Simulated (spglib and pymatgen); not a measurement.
Space group P6₃/m (No. 176); a = 6.251 Å, b = 6.251 Å, c = 3.521 Å, α = 90.00°, β = 90.00°, γ = 120.00°

| atom | site | symmetry | x | y | z |
|---|---|---|---|---|---|
| Dy | 2c | -6.. | 0.3333 | 0.6667 | 0.2500 |
| H | 6h | m.. | 0.2766 | 0.1359 | 0.2500 |
| O | 6h | m.. | 0.3949 | 0.3106 | 0.2500 |

Generate every atomic position in the conventional cell.

14 atoms, in fractional coordinates:

| atom | x | y | z |
|---|---|---|---|
| Dy | 0.3333 | 0.6667 | 0.2500 |
| Dy | 0.6667 | 0.3333 | 0.7500 |
| H | 0.1359 | 0.8593 | 0.7500 |
| H | 0.1407 | 0.2766 | 0.7500 |
| H | 0.2766 | 0.1359 | 0.2500 |
| H | 0.7234 | 0.8641 | 0.7500 |
| H | 0.8593 | 0.7234 | 0.2500 |
| H | 0.8641 | 0.1407 | 0.2500 |
| O | 0.0843 | 0.3949 | 0.7500 |
| O | 0.3106 | 0.9157 | 0.7500 |
| O | 0.3949 | 0.3106 | 0.2500 |
| O | 0.6051 | 0.6894 | 0.7500 |
| O | 0.6894 | 0.0843 | 0.2500 |
| O | 0.9157 | 0.6051 | 0.2500 |

Coordinates from mp-24074 of the Materials Project (computed, not measured). By spglib and pymatgen, symprec 0.01 Å.
